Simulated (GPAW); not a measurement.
Worked example: self-consistent single point of GaAs (R3m, 2 atoms in the cell) in GPAW.

Method: PBEsol, GPAW PAW datasets PBEsol (made by gpaw-setup) (plane waves; GPAW).

```yaml
crystal:
  lattice:
    - [0.00000, 2.83913, 2.83913]
    - [2.83913, 0.00000, 2.83913]
    - [2.83913, 2.83913, 0.00000]
  atoms:
    - { symbol: Ga, position: [0.00508, 0.00508, 0.00508] }
    - { symbol: As, position: [0.25000, 0.25000, 0.25000] }
```

Reference input (self-consistent single point, DFT PBEsol, plane waves, GPAW PAW datasets PBEsol (made by gpaw-setup)): mode = pw; ecut = 550 eV; xc = PBEsol; kpts = 5 5 5; mesh shift (steps) = 0 0 0; occupations.name = fermi-dirac; occupations.width = 0.02 eV; nbands = -8; convergence.density = 1e-05 e/electron; convergence.bands = -6; symmetry.symmorphic = false; symmetry.tolerance = 0.0005. This run's input differs from it in these lines:

```diff
@@ -14,3 +14,3 @@
             xc='PBEsol',
-            kpts=(5, 5, 5),
+            kpts={'size': (18, 18, 18), 'gamma': True},
             occupations=FermiDirac(0.02),
```

Output, abridged:

```
     iter     time        total  log10-change:
                         energy   eigst   dens
iter:   1 --:--:--    -9.147916   +0.21
iter:   2 --:--:--    -9.130560   -1.83  -0.87
iter:   3 --:--:--    -9.063521   -1.95  -0.90
iter:   4 --:--:--    -9.057870   -3.82  -1.39
iter:   5 --:--:--    -9.048114   -2.68  -1.42
iter:   6 --:--:--    -9.047169   -4.45  -1.99
iter:   7 --:--:--    -9.047112c  -5.38  -2.35
iter:   8 --:--:--    -9.046957c  -4.76  -2.39
iter:   9 --:--:--    -9.046957c  -6.56  -3.37
iter:  10 --:--:--    -9.046957c  -7.18  -3.37
iter:  11 --:--:--    -9.046957c  -6.75  -3.27
   [... lines left out ...]
iter:  14 --:--:--    -9.046956c  -6.58  -3.31
iter:  15 --:--:--    -9.046956c  -6.95  -3.56
iter:  16 --:--:--    -9.046956c  -8.46c -4.11
iter:  17 --:--:--    -9.046956c  -9.44c -4.43
iter:  18 --:--:--    -9.046956c  -9.23c -4.48
iter:  19 --:--:--    -9.046956c -10.07c -4.54
iter:  20 --:--:--    -9.046956c -10.13c -4.60
iter:  21 --:--:--    -9.046956c -10.67c -4.63
iter:  22 --:--:--    -9.046956c -10.34c -4.66
iter:  23 --:--:--    -9.046956c  -9.88c -4.72
iter:  24 --:--:--    -9.046956c -11.25c -4.85
iter:  25 --:--:--    -9.046956c -10.03c -4.89
iter:  26 --:--:--    -9.046956c -12.18c -6.11c
Converged after 26 iterations.

Dipole moment: (-3.877821, -3.877821, -3.877821) |e|*Ang

Energy contributions relative to reference atoms: (reference = -114303.878473)

Kinetic:        +23.965373
Potential:      -21.404717
External:        +0.000000
XC:             -11.619607
Entropy (-ST):   -0.000000
Local:           +0.011995
SIC:             +0.000000
--------------------------
Free energy:     -9.046956
Extrapolated:    -9.046956

Showing only first 2 kpts
 Kpt  Band  Eigenvalues  Occupancy
  0     2      4.74279    1.99970
  0     3      4.74279    1.99970
  0     4      5.07109    0.00099
  0     5      8.32632    0.00000

  1     2      4.26310    2.00000
  1     3      4.57849    2.00000
  1     4      6.09800    0.00000
  1     5      8.32765    0.00000

Fermi level: 4.91882

Gap: 0.328 eV
Transition (v -> c):
  (s=0, k=0, n=3, [-0.00, -0.00, -0.00]) -> (s=0, k=0, n=4, [-0.00, -0.00, -0.00])
No difference between direct/indirect transitions
Energy (eV): -9.046956

Forces in eV/Ang:
  0 Ga   -0.30245   -0.30245   -0.30245
  1 As    0.30248    0.30248    0.30248

Stress tensor:
    -0.002758    -0.005421    -0.005421
    -0.005421    -0.002758    -0.005421
    -0.005421    -0.005421    -0.002758
Stress (GPa, Voigt): [-0.4419 -0.4419 -0.4419 -0.8685 -0.8685 -0.8685]
```

The run converged in 26 iterations. GPAW prints stress with tension positive. Against the reference run the free energy drops by 33.3 meV/atom, the pressure stays at 0.44 GPa, the largest force moves little (0.529 to 0.524 eV/Å) and the gap on the mesh moves little (0.319 to 0.328 eV).

The starting cell has typed, rounded lattice constants, without a prior relaxation at this level. Its lattice was rescaled by up to half a per cent. One atom was moved a little off its site on purpose.

Cost on one core of a shared machine: roughly 8 min.
